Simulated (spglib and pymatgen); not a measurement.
**Tb₂Si₃Rh: a form to analyse**

This cell was written in a non-standard basis with a shifted origin.

```
Tb2Si3Rh
1.0
   -4.08731     7.07943     0.00000
    0.00000     0.00000     7.97694
    8.17462     0.00000     7.97694
Rh Si Tb
4 12 8
Cartesian
  5.22587   3.27325   7.74465
  5.22587   3.27325  11.49764
  1.13860   5.63303   7.50917
  1.13860   5.63303  11.73312
 -2.94875   5.64004   3.63342
  1.13856   3.26617   7.62189
  3.17613   2.08978   7.63194
 -0.91118   6.81643   3.64347
  3.18831   6.81643  11.62041
 -0.91118   6.81643   7.62189
 -2.94875   5.64004   7.63194
  1.13856   3.26617   3.64347
 -0.89900   2.08978   3.63342
  3.18831   6.81643   7.62189
 -0.89900   2.08978   7.63194
  3.17613   2.08978  11.61036
  3.22869   4.42627  13.60962
 -0.85862   4.47993   9.62115
  3.13574   4.47993   9.62115
  5.22587   0.85973   9.62115
  1.13856   0.91339   5.63268
  5.22587   0.96705  13.60962
 -0.95157   4.42627   5.63268
  1.13856   0.91339   1.64421
```

**Question.** Reduce this cell to its standard setting and name the space group.

**Answer.** Hexagonal, point group 6/mmm, Pearson symbol hP24; the primitive cell holds 24 atoms. Sites, in one of the equivalent choices of origin:

Space group P6₃/mmc (No. 194); a = 8.175 Å, b = 8.175 Å, c = 7.977 Å, α = 90.00°, β = 90.00°, γ = 120.00°

```csv
atom,site,symmetry,x,y,z
Tb,2b,-6m2,0.0000,0.0000,0.2500
Tb,6h,mm2,0.5038,0.0076,0.2500
Si,12k,.m.,0.1662,0.3323,0.0006
Rh,4f,3m.,0.3333,0.6667,0.0148
```

Coordinates from mp-1191861 of the Materials Project (computed, not measured). By spglib and pymatgen, symprec 0.01 Å.
